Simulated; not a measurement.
**A series of runs on a (001) slab of TePd3 (cut from a parent of space group no. 65; 4 atoms in the cell)**

```
Pd3Te
1.0
    3.51623     0.00000     0.00000
   -3.53343     3.51619     0.00000
    0.00000     0.00000    14.26060
Pd Te
3 1
Cartesian
  1.74952   1.75810   7.82590
  1.74952   1.75810   4.99999
  0.00000   0.00000   6.41291
  0.00000   0.00000   9.26061
```

Base run A: LDA (PW92), harder PAW files (source: dft) made with PBE run with an electronic-structure code, self-consistent single point.

Its settings: basis.ecutwfc = 640 eV; kpoints.mp_grid.grid = 13 13 1; hamiltonian.xc = lda; hamiltonian.pseudopotentials = {kind: paw, source: dft}; scf.occupations.method = gaussian; scf.occupations.width = 0.2 eV; efield.axis = 3; efield.dipole_correction = true.

The starting cell comes from a database of computed structures (which also holds hypothetical and non-ambient phases and stackings), without a prior relaxation at this level. The slab is cut from that crystal, and its faces are unrelaxed. Spin polarisation is off. In the base run, forces exceed 1 eV/Å.

ΔF is the free energy per atom less that of run A. 

| run | scf.occupations.width, scf.occupations.method | ΔF (meV/atom) | largest force (eV/Å) | TS (meV/atom) |
|---|---|---|---|---|
| A | 0.2 eV, gaussian | 0.00 | 2.082 | 28.7 |
| B | 0.05 eV, gaussian | 13.0 | 2.156 | 1.4 |
| C | 0.05 eV, fermi_dirac | 8.2 | 2.127 | 11.9 |
| D | 0.2 eV, fermi_dirac | -73.5 | 1.904 | 160.1 |
| E | 0.2 eV, methfessel_paxton | 16.0 | 2.145 | -2.4 |
| F | 0.3 eV, methfessel_paxton | 16.3 | 2.109 | 1.0 |
| G | 0.05 eV, cold | 14.1 | 2.155 | -1.2 |
| H | 0.3 eV, cold | 26.6 | 2.091 | -15.3 |

Run D against A: The free energy goes down by 73.5 meV/atom and the largest force goes from 2.082 to 1.904 eV/Å.

Run E against A: The free energy goes up by 16.0 meV/atom and the largest force goes from 2.082 to 2.145 eV/Å.

Keys are those of the program.
